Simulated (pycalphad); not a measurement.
Source of the numbers: pycalphad with the COST 507 light-alloy database (1999); pressure 1 atm. These are 1990s assessments: newer ones move some temperatures and phases. Amounts are mole fractions of atoms.

Q: Compare equilibrium and Scheil-Gulliver solidification of Al-24.97Sn-1.144Zn (wt.%).

A: Both start at the liquidus, 896 K. In full equilibrium the last liquid goes at 498 K (range 398 K), and at 475 K the alloy holds FCC_A1 + BCT_A5. With no diffusion in the solid (Scheil-Gulliver, steps of 2 K) the liquid lasts to an invariant point at 471 K (range 425 K), where the last 0.02 of it freezes; the solid then holds FCC_A1 0.93, BCT_A5 0.07, HCP_ZN under 0.01.

```tsv
last step ahead of the change, T (K)	liquid left there	liquid composition there (wt.%)	solids forming below it
896	1.00	25.0 Sn, 1.1 Zn	FCC_A1
494	0.07	97.5 Sn, 2.1 Zn	BCT_A5 + FCC_A1
471	0.02	91.8 Sn, 7.9 Zn	BCT_A5 + FCC_A1 + HCP_ZN
```
Solids once formed stay as they are in this model, so peritectic reactions do not proceed; the changes are located to one step.

FCC_A1 is fcc; HCP_ZN is hcp (Zn); BCT_A5 is bct (Sn).
